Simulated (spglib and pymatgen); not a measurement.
**RbMgCO3F structure problem**

RbMgCO3F: hexagonal, a = 9.1729 Å, b = 9.1729 Å, c = 4.0178 Å, α = 90.00°, β = 90.00°, γ = 120.00°.

Problem. Compute d for (001) and (-2 3 2) and their interplanar angle.

Solution. d(001) = 4.018 Å, d(-2 3 2) = 1.670 Å, angle between normals 33.8°; both lie in the zone [-3 -2 0].

Problem. Give the spacings of the planes (2 -2 3) and (1 2 -1) and the angle between them.

Solution. d(2 -2 3) = 1.269 Å, d(1 2 -1) = 2.405 Å, angle between normals 128.0°; both lie in the zone [-4 5 6].

Problem. Compute d for (2 1 -1) and (2 3 -2) and their interplanar angle.

Solution. d(2 1 -1) = 2.405 Å, d(2 3 -2) = 1.350 Å, angle between normals 14.5°; both lie in the zone [124].

Coordinates from mp-1190296 of the Materials Project (computed, not measured). Worked out with spglib and pymatgen to 0.01 Å.
